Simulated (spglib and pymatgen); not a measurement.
Simulated powder pattern, Cu Kα1, λ = 1.54056 Å (kinematic, ideal powder, no thermal factors, no anomalous dispersion; the 14 strongest lines at most, above 1 %, up to 2θ = 90°):

| 2θ (°) | I/Imax (%) |
|---|---|
| 29.48 | 100 |
| 34.14 | 34 |
| 34.25 | 17 |
| 49.05 | 12 |
| 49.13 | 24 |
| 58.28 | 29 |
| 58.41 | 14 |
| 61.19 | 12 |
| 71.90 | 3.9 |
| 79.56 | 5.9 |
| 79.68 | 12 |
| 82.05 | 5.5 |
| 82.11 | 5.5 |
| 82.29 | 5.5 |

To which candidate does the pattern belong?
A. La3Tb, I4/mmm (No. 139), a = b = 5.2482 Å, c = 10.4652 Å, α = β = γ = 90.00°
B. Tb3Mg, P4/mmm (No. 123), a = b = 3.6180 Å, c = 9.1672 Å, α = β = γ = 90.00°
C. TbSe2, P4/nmm, origin choice 1 (No. 129), a = b = 4.0726 Å, c = 8.3227 Å, α = β = γ = 90.00°

A, La3Tb, I4/mmm (No. 139), a = b = 5.2482 Å, c = 10.4652 Å, α = β = γ = 90.00°

Other candidates: Tb3Mg, DFT-relaxed, Materials Project mp-1217629; TbSe2, DFT-relaxed, Materials Project mp-1025077.

Structure: Materials Project mp-1185152, relaxed with DFT. Worked out with spglib and pymatgen to 0.01 Å.
